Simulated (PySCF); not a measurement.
C4H8Si.

```xyz
13

Si     0.0000     0.0000    -0.6746
C     -1.4747     0.4672     0.3854
C     -2.6465    -0.1828     0.3621
C      1.4747    -0.4672     0.3854
C      2.6465     0.1828     0.3621
H     -0.4162    -1.1471    -1.5377
H      0.4162     1.1471    -1.5377
H     -1.3688     1.3157     1.0758
H     -3.4894     0.1068     1.0004
H     -2.8183    -1.0387    -0.3011
H      1.3688    -1.3157     1.0758
H      3.4894    -0.1068     1.0004
H      2.8183     1.0387    -0.3011
```

Coordinates come from a B3LYP-D3(BJ)/def2-SVP optimisation. The values are those of a single conformer.

These are PBE/pcSseg-1 in PySCF values and carry that method's errors. Non-relativistic, no solvent.

Computed absolute GIAO shielding of each atom: isotropic value and principal components (ppm):
```json
[
 {"atom": "Si1", "σ(iso)": "369.1", "σ11": "350.3", "σ22": "357.9", "σ33": "399.2", "span": "48.9"},
 {"atom": "C2", "σ(iso)": "38.9", "σ11": "-75.9", "σ22": "25.2", "σ33": "167.5", "span": "243.4"},
 {"atom": "C3", "σ(iso)": "36.5", "σ11": "-81.9", "σ22": "39.7", "σ33": "151.8", "span": "233.6"},
 {"atom": "C4", "σ(iso)": "38.9", "σ11": "-75.9", "σ22": "25.2", "σ33": "167.5", "span": "243.4"},
 {"atom": "C5", "σ(iso)": "36.5", "σ11": "-81.9", "σ22": "39.7", "σ33": "151.8", "span": "233.6"},
 {"atom": "H6", "σ(iso)": "26.6", "σ11": "24.3", "σ22": "25.4", "σ33": "30.2", "span": "5.9"},
 {"atom": "H7", "σ(iso)": "26.6", "σ11": "24.3", "σ22": "25.4", "σ33": "30.2", "span": "5.9"},
 {"atom": "H8", "σ(iso)": "24.9", "σ11": "22.4", "σ22": "24.9", "σ33": "27.3", "span": "4.9"},
 {"atom": "H9", "σ(iso)": "24.9", "σ11": "21.8", "σ22": "24.5", "σ33": "28.3", "span": "6.5"},
 {"atom": "H10", "σ(iso)": "24.9", "σ11": "21.4", "σ22": "24.8", "σ33": "28.5", "span": "7.1"},
 {"atom": "H11", "σ(iso)": "24.9", "σ11": "22.4", "σ22": "24.9", "σ33": "27.3", "span": "4.9"},
 {"atom": "H12", "σ(iso)": "24.9", "σ11": "21.8", "σ22": "24.5", "σ33": "28.3", "span": "6.5"},
 {"atom": "H13", "σ(iso)": "24.9", "σ11": "21.4", "σ22": "24.8", "σ33": "28.5", "span": "7.1"}
]
```
